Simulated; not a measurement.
## Mg on Pt(100): change of the work function: the clean slab

Plane-wave DFT, PBE, built-in PAW.

File input.yaml:

```yaml
crystal:
  lattice:
    - [2.7718585823, 0.0, 0.0]
    - [0.0, 2.7718585823, 0.0]
    - [0.0, 0.0, 23.88]
  atoms:
    - { symbol: Pt, position: [0.5, 0.5, 0.3768844221] }
    - { symbol: Pt, position: [0.0, 0.0, 0.458961474] }
    - { symbol: Pt, position: [0.5, 0.5, 0.541038526] }
    - { symbol: Pt, position: [0.0, 0.0, 0.6231155779] }
kpoints:
  mp_grid: { grid: [12, 12, 1] }
hamiltonian:
  xc: pbe
scf:
  occupations: { method: fermi_dirac, width: 0.1 }
  convergence: { dr2_threshold: 1.0e-08 }
efield:
  axis: 3
  dipole_correction: true
  ramp_position: 0.97
  ramp_width: 0.06
relax:
  f_tol: 0.02
  max_steps: 60
  constraints: [{ sites: [0, 1] }]
output:
  write_potential: true
  write_density: true
  volumetric_format: npy
```

Run with:

```sh
dft run input.yaml --threads 4 --pin off --max-ram 16384MiB --backend cpu --events-out ev --progress --plain --runs-dir out
```

**Question.** What does this run give for the work function, upper face; and electron's electrostatic potential energy less the Fermi level against z?

In the vacuum the potential turns flat, and its height over the Fermi level, 5.66 eV, is the work function of the face beside that plateau.

The run keeps the 8 symmetry operations that it works with, so distortions that break them were not tested.

Step by step:

```csv
step,energy less that of the first step (eV),largest force component (eV/Å)
1,0.0000,0.2113
2,0.0000,0.1645
3,-0.0077,0.0265
4,-0.0078,0.0008
```

The atoms that moved most (Å):

```csv
atom,dx,dy,dz,length
Pt4,0.000,0.000,0.058,0.058
Pt3,0.000,0.000,0.045,0.045
```

Numbers from this step:

```
work function, upper face : 5.655 eV
dipole along the normal   : -1.31e-4 e·Å
```

Running mean over 1.96 Å of the planar mean; the ramp of the sawtooth is left out. The electron's electrostatic potential energy less the Fermi level by z:

z (Å), electron's electrostatic potential energy less the Fermi level (eV) and a bar from the least value:
```
        3        5.7 ##############################
        4        5.7 ##############################
        5        5.6 ##############################
        6        5.6 ##############################
        7        5.0 #############################
        8       -3.0 ###############
        9      -11.3 #
       10      -12.0 
       11      -12.1 
       12      -11.7 #
       13      -12.1 
       14      -11.8 #
       15      -11.1 ##
       16       -2.2 #################
       17        5.1 #############################
       18        5.6 ##############################
       19        5.7 ##############################
       20        5.7 ##############################
```

Wall times in the study that this comes from, which may hold more runs than are used here (PBE, cutoff 420 eV), all on 4 threads of Arm Neoverse V1, shared host:

| run | formula | atoms | k-mesh | wall time |
| --- | --- | --- | --- | --- |
| relaxation of atoms | Pt | 4 | 12×12×1 | 24 s |
| relaxation of atoms | MgPt36 | 37 | 4×4×1 | 16 min |
| relaxation of atoms and DOS | MgPt16 | 17 | 6×6×1 | 4.1 min |
| relaxation of atoms and DOS | MgPt8 | 18 | 6×6×1 | 3.6 min |
| relaxation of atoms | MgPt4 | 5 | 12×12×1 | 28 s |

[Logs are printed without paths, hosts, clocks, repeated set-up lines and the standing remarks that a program may print on its own settings, such as how far it seeks lower states.]

[Hosts, paths, dates, database ids (printed as entryN), source tags and the programs' standing remarks are cut or masked in the printed files.]

[Maps of the electrostatic potential energy from the program leave out the sawtooth potential of an applied field or a dipole correction, so their vacuum need not be flat; planar profiles and work functions include it.]
